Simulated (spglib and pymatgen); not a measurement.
**Pr(SiAg)₂ in I4/mmm**

Space group I4/mmm (No. 139); a = b = 4.252 Å, c = 10.680 Å, α = β = γ = 90.00°

```tsv
atom	site	symmetry	x	y	z
Pr	2a	4/mmm	0.0000	0.0000	0.0000
Si	4e	4mm	0.0000	0.0000	0.3912
Ag	4d	-4m2	0.0000	0.5000	0.2500
```

### Question
Generate every atomic position in the conventional cell.

### Answer
10 atoms, in fractional coordinates:

| atom | x | y | z |
|---|---|---|---|
| Pr | 0.0000 | 0.0000 | 0.0000 |
| Pr | 0.5000 | 0.5000 | 0.5000 |
| Si | 0.0000 | 0.0000 | 0.3912 |
| Si | 0.0000 | 0.0000 | 0.6088 |
| Si | 0.5000 | 0.5000 | 0.1088 |
| Si | 0.5000 | 0.5000 | 0.8912 |
| Ag | 0.0000 | 0.5000 | 0.2500 |
| Ag | 0.0000 | 0.5000 | 0.7500 |
| Ag | 0.5000 | 0.0000 | 0.2500 |
| Ag | 0.5000 | 0.0000 | 0.7500 |

Structure: Materials Project mp-31203, relaxed with DFT. Analysis: spglib and pymatgen, 0.01 Å.
